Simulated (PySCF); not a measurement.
Gas-phase reaction: MoF6 + 2 ClO = MoO2Cl2 + 6 F

Computed with PySCF and rigid-rotor harmonic-oscillator thermochemistry at 1 bar. † marks an energy on the PBE0/def2-TZVP geometry and frequencies; other levels use their own. Open shells (unrestricted): ClO (multiplicity 2, electronic degeneracy 4), F (multiplicity 2, electronic degeneracy 6); the rest are closed-shell singlets. Spin-orbit splitting is ignored; it lowers the true energy and changes the entropy of ClO, F. Mo: scalar-relativistic def2 core potential, no spin-orbit coupling. The harmonic model lacks anharmonicity and excited electronic states, which grow with temperature; levels with a mode under 35 cm⁻¹ are left out. Soft modes under 120 cm⁻¹ make the harmonic entropy rough for MoF6, MoO2Cl2.

ΔH° and ΔS° at 298 K: M06-2X/def2-TZVP† 1179 kJ, 497 J/K; PBE0/def2-TZVP 1227 kJ, 497 J/K; r2SCAN/def2-TZVP† 1326 kJ, 497 J/K.

Question: With the heat capacities included, give log10 K (1 bar) at 500, 600, 1400, 1600, 1800 K from M06-2X/def2-TZVP†, PBE0/def2-TZVP, r2SCAN/def2-TZVP†.

Answer: 
```json
[
 {"T (K)": "500", "M06-2X/def2-TZVP†": "-97.1", "PBE0/def2-TZVP": "-102.0", "r2SCAN/def2-TZVP†": "-112.4"},
 {"T (K)": "600", "M06-2X/def2-TZVP†": "-76.5", "PBE0/def2-TZVP": "-80.6", "r2SCAN/def2-TZVP†": "-89.2"},
 {"T (K)": "1400", "M06-2X/def2-TZVP†": "-17.5", "PBE0/def2-TZVP": "-19.3", "r2SCAN/def2-TZVP†": "-23.0"},
 {"T (K)": "1600", "M06-2X/def2-TZVP†": "-12.0", "PBE0/def2-TZVP": "-13.5", "r2SCAN/def2-TZVP†": "-16.8"},
 {"T (K)": "1800", "M06-2X/def2-TZVP†": "-7.7", "PBE0/def2-TZVP": "-9.0", "r2SCAN/def2-TZVP†": "-11.9"}
]
```
